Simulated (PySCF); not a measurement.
Gas-phase reaction: SnHF₃ + H = SnH₂F₂ + F

Energies from PySCF (xtb for GFN2), thermal terms from the rigid-rotor harmonic-oscillator model, ideal gas at 1 bar. † marks an energy on the PBE0/def2-TZVP geometry and frequencies; other levels use their own. MP2 and CCSD(T) freeze the core. Open shells (unrestricted): H (multiplicity 2), F (multiplicity 2, electronic degeneracy 6); the rest are closed-shell singlets. GFN2 has no spin-polarisation term. Spin-orbit splitting is ignored; it lowers the true energy and changes the entropy of F. Sn: scalar-relativistic def2 core potential, no spin-orbit coupling. SnHF₃, SnH₂F₂: computed as isolated molecules; such fragments, hydroxides, amides, oligomers or adducts are transient or little studied in the gas. MP2 isn't extrapolated to the basis-set limit; its ΔH°(298 K) is 185.1 kJ in def2-SVP and 199.7 kJ in def2-TZVPP. CCSD(T) isn't extrapolated to the basis-set limit; its ΔH°(298 K) is 141.4 kJ in def2-SVP and 158.0 kJ in def2-TZVPP. The harmonic model lacks anharmonicity and excited electronic states, which grow with temperature; levels with a mode under 35 cm⁻¹ are left out.

```
level                ΔE electronic, kJ  ΔH°(298 K), kJ  ΔS°(298 K), J/K  ΔG°(600 K), kJ
-------------------  -----------------  --------------  ---------------  --------------
CCSD(T)/def2-SVP†                  131             141               25             127
CCSD(T)/def2-TZVPP†                148             158               25             144
GFN2-xTB                            54              63               15              55
M06-2X/def2-TZVP†                  171             181               25             167
MP2/def2-TZVPP†                    190             200               25             186
PBE0/def2-QZVP†                    158             168               25             154
ωB97M-V/def2-TZVP†                 157             167               25             153
```
ΔH° is lowest at GFN2-xTB and highest at MP2/def2-TZVPP†. No reference value is set beside these.
